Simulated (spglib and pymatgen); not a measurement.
Space group Fm-3m (No. 225); a = b = c = 11.2588 Å, α = β = γ = 90.00°

```tsv
atom	site	symmetry	x	y	z
Cs	8c	-43m	0.2500	0.2500	0.2500
Li	4b	m-3m	0.5000	0.5000	0.5000
Sb	4a	m-3m	0.0000	0.0000	0.0000
Br	24e	4m.m	0.0000	0.0000	0.2511
```

Describe the stacking of atomic layers parallel to (211) and the surface mesh of an ideal cut.

Surface mesh 7.961 Å × 19.501 Å, angle 90.0°, area 155.25 Å². The stacking repeats (up to a lateral shift) every 2.298 Å. Layers (atoms within 0.1 Å grouped), per mesh:

```json
[
 {"layer": "1", "height (Å)": "0.01", "atoms": "Br4", "formal charge": "-4", "gap to next (Å)": "1.15"},
 {"layer": "2", "height (Å)": "1.15", "atoms": "Br2 Cs2 Li Sb", "formal charge": "+4", "gap to next (Å)": "1.15"}
]
```

With formal charges Cs +1, Li +1, Sb +3, Br -1: every repeat unit of whole layers carries a dipole, Tasker type III (polar); the ideal cut needs charge compensation.

Coordinates from mp-1111835 of the Materials Project (computed, not measured). (spglib and pymatgen; tolerance 0.01 Å.)
